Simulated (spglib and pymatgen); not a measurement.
RbPrSe₂: one structure

```
CELL_PARAMETERS angstrom
      2.19999     1.27017     7.97150
     -2.19999     1.27017     7.97150
      0.00000    -2.54034     7.97150
ATOMIC_POSITIONS crystal
  Rb 0.00000 0.00000 0.00000
  Pr 0.50000 0.50000 0.50000
  Se 0.23442 0.23442 0.23442
  Se 0.76558 0.76558 0.76558
```

**Question.** Give the reciprocal lattice vectors (with 2π) and the volume of the Brillouin zone.

**Answer.** rows in 1/Å:
```
 1.4280   0.8245   0.2627
-1.4280   0.8245   0.2627
 0.0000  -1.6489   0.2627
```

Zone volume 1.856 Å⁻³.

**Question.** Reduce the Γ-centred 6×6×6 Monkhorst–Pack mesh by symmetry and time reversal: how many points are left?

**Answer.** 32 of 216.

Coordinates from mp-10778 of the Materials Project (computed, not measured). By spglib and pymatgen, symprec 0.01 Å.
